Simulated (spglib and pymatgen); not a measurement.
Simulated powder pattern, Fe Kα, λ = 1.93735 Å (kinematic, ideal powder, no thermal factors, no anomalous dispersion; the 14 strongest lines at most, above 1 %, up to 2θ = 90°):

```json
[
 {"2θ (°)": "14.34", "I/Imax (%)": "7.4"},
 {"2θ (°)": "34.83", "I/Imax (%)": "14"},
 {"2θ (°)": "38.56", "I/Imax (%)": "11"},
 {"2θ (°)": "43.33", "I/Imax (%)": "6.7"},
 {"2θ (°)": "43.98", "I/Imax (%)": "10"},
 {"2θ (°)": "50.66", "I/Imax (%)": "100"},
 {"2θ (°)": "51.23", "I/Imax (%)": "11"},
 {"2θ (°)": "53.48", "I/Imax (%)": "7.1"},
 {"2θ (°)": "59.90", "I/Imax (%)": "7.4"},
 {"2θ (°)": "63.44", "I/Imax (%)": "8.4"},
 {"2θ (°)": "65.91", "I/Imax (%)": "18"},
 {"2θ (°)": "69.77", "I/Imax (%)": "18"},
 {"2θ (°)": "74.92", "I/Imax (%)": "9.8"},
 {"2θ (°)": "88.03", "I/Imax (%)": "7.1"}
]
```

### Question
Pick the candidate that matches the pattern.
(A) Lu2Co12P7, P-6 (No. 174), a = b = 8.9624 Å, c = 3.5612 Å, α = β = 90.00°, γ = 120.00°
(B) Li2Co12P7, P-6 (No. 174), a = b = 8.8929 Å, c = 3.4857 Å, α = β = 90.00°, γ = 120.00°
(C) Lu3Co11B4, P6/mmm (No. 191), a = b = 4.9890 Å, c = 9.7874 Å, α = β = 90.00°, γ = 120.00°
(D) Sc2Co12P7, P-6 (No. 174), a = b = 8.9568 Å, c = 3.5373 Å, α = β = 90.00°, γ = 120.00°

### Answer
A, Lu2Co12P7, P-6 (No. 174), a = b = 8.9624 Å, c = 3.5612 Å, α = β = 90.00°, γ = 120.00°

Other candidates: Li2Co12P7, DFT-relaxed, Materials Project mp-1191829; Lu3Co11B4, DFT-relaxed, Materials Project mp-1188111; Sc2Co12P7, DFT-relaxed, Materials Project mp-1191428.

Coordinates from mp-1191153 of the Materials Project (computed, not measured). Worked out with spglib and pymatgen to 0.01 Å.
